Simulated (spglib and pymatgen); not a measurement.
Space group P2₁/c (No. 14); a = 5.2519 Å, b = 12.4047 Å, c = 6.7074 Å, α = 90.00°, β = 113.24°, γ = 90.00°

| atom | site | symmetry | x | y | z |
|---|---|---|---|---|---|
| Ho | 4e | 1 | 0.6392 | 0.4490 | 0.3003 |
| Mo | 4e | 1 | 0.0792 | 0.6434 | 0.1305 |
| O | 4e | 1 | 0.0029 | 0.5687 | 0.3382 |
| O | 4e | 1 | 0.1927 | 0.7781 | 0.2047 |
| O | 4e | 1 | 0.3100 | 0.5651 | 0.0379 |
| O | 4e | 1 | 0.2392 | 0.3474 | 0.0938 |
| F | 4e | 1 | 0.4563 | 0.0976 | 0.0363 |

Expand the sites to the full conventional cell.

28 atoms, in fractional coordinates:

```tsv
atom	x	y	z
Ho	0.3608	0.5510	0.6997
Ho	0.3608	0.9490	0.1997
Ho	0.6392	0.0510	0.8003
Ho	0.6392	0.4490	0.3003
Mo	0.0792	0.6434	0.1305
Mo	0.0792	0.8566	0.6305
Mo	0.9208	0.1434	0.3695
Mo	0.9208	0.3566	0.8695
O	0.0029	0.5687	0.3382
O	0.0029	0.9313	0.8382
O	0.9971	0.0687	0.1618
O	0.9971	0.4313	0.6618
O	0.1927	0.7219	0.7047
O	0.1927	0.7781	0.2047
O	0.8073	0.2219	0.7953
O	0.8073	0.2781	0.2953
O	0.3100	0.5651	0.0379
O	0.3100	0.9349	0.5379
O	0.6900	0.0651	0.4621
O	0.6900	0.4349	0.9621
O	0.2392	0.1526	0.5938
O	0.2392	0.3474	0.0938
O	0.7608	0.6526	0.9062
O	0.7608	0.8474	0.4062
F	0.4563	0.0976	0.0363
F	0.4563	0.4024	0.5363
F	0.5437	0.5976	0.4637
F	0.5437	0.9024	0.9637
```

Structure: Materials Project mp-559838, relaxed with DFT. By spglib and pymatgen, symprec 0.01 Å.
